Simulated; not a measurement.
Potential energy curve for GaH, singlet.

Levels: CASSCF(4,5)/cc-pVTZ; RCCSD = CCSD on RHF/cc-pVTZ, cores with 3d frozen.

The active space was taken from AVAS on the full valence shells. The lowest solution found at each distance is kept, so the active orbitals can change their character along the curve. Natural occupation numbers of the active orbitals and the T1 diagnostic of RCCSD:

| R / Å | occupations | T1 |
|---|---|---|
| 1.27 | 1.99 1.88 0.06 0.06 0.01 | 0.011 |
| 1.34 | 1.99 1.88 0.06 0.06 0.01 | 0.011 |
| 1.44 | 1.99 1.89 0.06 0.06 0.02 | 0.011 |
| 1.50 | 1.98 1.89 0.06 0.06 0.02 | 0.011 |
| 1.57 | 1.98 1.89 0.05 0.05 0.02 | 0.011 |
| 1.64 | 1.98 1.89 0.05 0.05 0.02 | 0.012 |
| 1.68 | 1.98 1.89 0.05 0.05 0.03 | 0.012 |
| 1.75 | 1.97 1.89 0.05 0.05 0.03 | 0.012 |
| 1.79 | 1.97 1.89 0.05 0.05 0.03 | 0.013 |
| 1.82 | 1.97 1.89 0.05 0.05 0.03 | 0.013 |
| 1.92 | 1.96 1.90 0.05 0.05 0.04 | 0.014 |
| 2.09 | 1.95 1.90 0.06 0.05 0.05 | 0.017 |
| 2.27 | 1.94 1.89 0.07 0.05 0.05 | 0.022 |
| 2.54 | 1.93 1.87 0.11 0.04 0.04 | 0.033 |
| 2.73 | 1.92 1.84 0.15 0.04 0.04 | 0.044 |
| 3.00 | 1.92 1.79 0.21 0.04 0.04 | 0.064 |
| 3.37 | 1.92 1.67 0.32 0.04 0.04 | 0.102 |
| 3.65 | 1.92 1.57 0.43 0.04 0.04 | 0.137 |
| 4.19 | 1.93 1.35 0.65 0.04 0.04 | — |

Dashes: no converged value, or the column stops at the first point that the program doubted or that broke a chosen test of continuity, which isn't proof of a fault.

The T1 diagnostic of CCSD on the restricted reference of RCCSD exceeds 0.045 at 3.00 to 6.68 Å.
